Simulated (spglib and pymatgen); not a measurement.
Space group C2/c (No. 15); a = 10.3908 Å, b = 9.1952 Å, c = 5.4491 Å, α = γ = 90.00°, β = 107.18°

```tsv
atom	site	symmetry	x	y	z
Ca	4e	2	0.0000	0.6992	0.2500
Cu	4e	2	0.0000	0.0976	0.2500
Ge	8f	1	0.2176	0.4018	0.2882
O	8f	1	0.1423	0.5295	0.0249
O	8f	1	0.1407	0.2397	0.1614
O	8f	1	0.1052	0.0933	0.6189
```

### Question
Generate every atomic position in the conventional cell.

### Answer
40 atoms, in fractional coordinates:

```json
[
 {"atom": "Ca", "x": "0.0000", "y": "0.3008", "z": "0.7500"},
 {"atom": "Ca", "x": "0.0000", "y": "0.6992", "z": "0.2500"},
 {"atom": "Ca", "x": "0.5000", "y": "0.1992", "z": "0.2500"},
 {"atom": "Ca", "x": "0.5000", "y": "0.8008", "z": "0.7500"},
 {"atom": "Cu", "x": "0.0000", "y": "0.0976", "z": "0.2500"},
 {"atom": "Cu", "x": "0.0000", "y": "0.9024", "z": "0.7500"},
 {"atom": "Cu", "x": "0.5000", "y": "0.4024", "z": "0.7500"},
 {"atom": "Cu", "x": "0.5000", "y": "0.5976", "z": "0.2500"},
 {"atom": "Ge", "x": "0.2176", "y": "0.4018", "z": "0.2882"},
 {"atom": "Ge", "x": "0.2176", "y": "0.5982", "z": "0.7882"},
 {"atom": "Ge", "x": "0.2824", "y": "0.0982", "z": "0.7118"},
 {"atom": "Ge", "x": "0.2824", "y": "0.9018", "z": "0.2118"},
 {"atom": "Ge", "x": "0.7176", "y": "0.0982", "z": "0.7882"},
 {"atom": "Ge", "x": "0.7176", "y": "0.9018", "z": "0.2882"},
 {"atom": "Ge", "x": "0.7824", "y": "0.4018", "z": "0.2118"},
 {"atom": "Ge", "x": "0.7824", "y": "0.5982", "z": "0.7118"},
 {"atom": "O", "x": "0.1423", "y": "0.4705", "z": "0.5249"},
 {"atom": "O", "x": "0.1423", "y": "0.5295", "z": "0.0249"},
 {"atom": "O", "x": "0.3577", "y": "0.0295", "z": "0.4751"},
 {"atom": "O", "x": "0.3577", "y": "0.9705", "z": "0.9751"},
 {"atom": "O", "x": "0.6423", "y": "0.0295", "z": "0.0249"},
 {"atom": "O", "x": "0.6423", "y": "0.9705", "z": "0.5249"},
 {"atom": "O", "x": "0.8577", "y": "0.4705", "z": "0.9751"},
 {"atom": "O", "x": "0.8577", "y": "0.5295", "z": "0.4751"},
 {"atom": "O", "x": "0.1407", "y": "0.2397", "z": "0.1614"},
 {"atom": "O", "x": "0.1407", "y": "0.7603", "z": "0.6614"},
 {"atom": "O", "x": "0.3593", "y": "0.2603", "z": "0.8386"},
 {"atom": "O", "x": "0.3593", "y": "0.7397", "z": "0.3386"},
 {"atom": "O", "x": "0.6407", "y": "0.2603", "z": "0.6614"},
 {"atom": "O", "x": "0.6407", "y": "0.7397", "z": "0.1614"},
 {"atom": "O", "x": "0.8593", "y": "0.2397", "z": "0.3386"},
 {"atom": "O", "x": "0.8593", "y": "0.7603", "z": "0.8386"},
 {"atom": "O", "x": "0.1052", "y": "0.0933", "z": "0.6189"},
 {"atom": "O", "x": "0.1052", "y": "0.9067", "z": "0.1189"},
 {"atom": "O", "x": "0.3948", "y": "0.4067", "z": "0.3811"},
 {"atom": "O", "x": "0.3948", "y": "0.5933", "z": "0.8811"},
 {"atom": "O", "x": "0.6052", "y": "0.4067", "z": "0.1189"},
 {"atom": "O", "x": "0.6052", "y": "0.5933", "z": "0.6189"},
 {"atom": "O", "x": "0.8948", "y": "0.0933", "z": "0.8811"},
 {"atom": "O", "x": "0.8948", "y": "0.9067", "z": "0.3811"}
]
```

The structure is the DFT-relaxed one (GGA, GGA+U or r2SCAN) of Materials Project entry mp-6297. Analysis: spglib and pymatgen, 0.01 Å.
